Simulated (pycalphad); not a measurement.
An equivalent pycalphad script:

```python
from pycalphad import Database, equilibrium, calculate, variables as v
import numpy as np
db = Database('COST507.tdb')
comps = ['MG', 'AL', 'MN', 'VA']
phases = ['AL11MN4', 'AL12MN', 'AL4MN', 'AL6MN', 'AL8MN5_D810', 'ALMGMN_T', 'ALMG_BETA', 'ALMG_EPS', 'ALMG_GAMMA', 'BCC_A2', 'CBCC_A12', 'CUB_A13', 'FCC_A1', 'HCP_A3', 'LIQUID']
eq = equilibrium(db, comps, phases, {v.X('AL'): 0.0059, v.X('MN'): 0.0138, v.T: np.arange(1650, 349, -25), v.P: 101325, v.N: 1}, output=['HM', 'SM'])
```

Source of the numbers: pycalphad with the COST 507 light-alloy database (1999); pressure 1 atm. No gas phase is included, though pure Mg would boil below 1650 K. The database dates from 1999; later assessments differ in places, in temperatures and in the compounds included. Phase fractions are per mole of atoms. Kinetics are ignored, which matters at the lower temperatures.

Results at three of the temperatures:

```
T = 1375.00 K, P = 101325 Pa, N = 1 mol of atoms
G = -78436 J/mol, H = 42126 J/mol, S = 87.68 J/(mol K)  (SER reference)
chemical potentials (J/mol): Mg -77977, Al -128166, Mn -89827
phase             fraction      x(Mg)      x(Al)      x(Mn)
LIQUID              1.0000     0.9803     0.0059     0.0138
```

```
T = 800.00 K, P = 101325 Pa, N = 1 mol of atoms
G = -34105 J/mol, H = 13626 J/mol, S = 59.66 J/(mol K)  (SER reference)
chemical potentials (J/mol): Mg -33774, Al -70078, Mn -42267
phase             fraction      x(Mg)      x(Al)      x(Mn)
HCP_A3              0.9823     0.9979   0.000757     0.0013
CUB_A13             0.0177   3.74e-05     0.2917     0.7082
```

```
T = 375.00 K, P = 101325 Pa, N = 1 mol of atoms
G = -12840 J/mol, H = 1565 J/mol, S = 38.41 J/(mol K)  (SER reference)
chemical potentials (J/mol): Mg -12482, Al -54395, Mn -20465
phase             fraction      x(Mg)      x(Al)      x(Mn)
HCP_A3              0.9803     1.0000   5.09e-08   5.99e-07
CUB_A13             0.0197   5.87e-11     0.2995     0.7005
```

Changes of the phase set, refined by bisection:

| T (K) | phases above | phases below |
|---|---|---|
| 1114.1 | LIQUID | CUB_A13 + LIQUID |
| 921.6 | CUB_A13 + LIQUID | CUB_A13 + HCP_A3 + LIQUID |
| 919.7 | CUB_A13 + HCP_A3 + LIQUID | CUB_A13 + HCP_A3 |

HCP_A3 is hcp; CUB_A13 is β-Mn.
